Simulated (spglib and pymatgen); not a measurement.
Eu2(CuNi)5 in Pmmm

Space group Pmmm (No. 47); a = 3.9379 Å, b = 5.0027 Å, c = 8.7011 Å, α = 90.00°, β = 90.00°, γ = 90.00°

```tsv
atom	site	symmetry	x	y	z
Eu	1e	mmm	0.0000	0.5000	0.0000
Eu	1c	mmm	0.0000	0.0000	0.5000
Cu	2r	mm2	0.0000	0.5000	0.3335
Cu	2q	mm2	0.0000	0.0000	0.1721
Cu	1b	mmm	0.5000	0.0000	0.0000
Ni	1h	mmm	0.5000	0.5000	0.5000
Ni	4v	m..	0.5000	0.2496	0.2527
```

**Question.** Generate every atomic position in the conventional cell.

**Answer.** 12 atoms, in fractional coordinates:

```tsv
atom	x	y	z
Eu	0.0000	0.5000	0.0000
Eu	0.0000	0.0000	0.5000
Cu	0.0000	0.5000	0.3335
Cu	0.0000	0.5000	0.6665
Cu	0.0000	0.0000	0.1721
Cu	0.0000	0.0000	0.8279
Cu	0.5000	0.0000	0.0000
Ni	0.5000	0.5000	0.5000
Ni	0.5000	0.2496	0.2527
Ni	0.5000	0.2496	0.7473
Ni	0.5000	0.7504	0.2527
Ni	0.5000	0.7504	0.7473
```

Structure: Materials Project mp-1225966, relaxed with DFT. By spglib and pymatgen, symprec 0.01 Å.
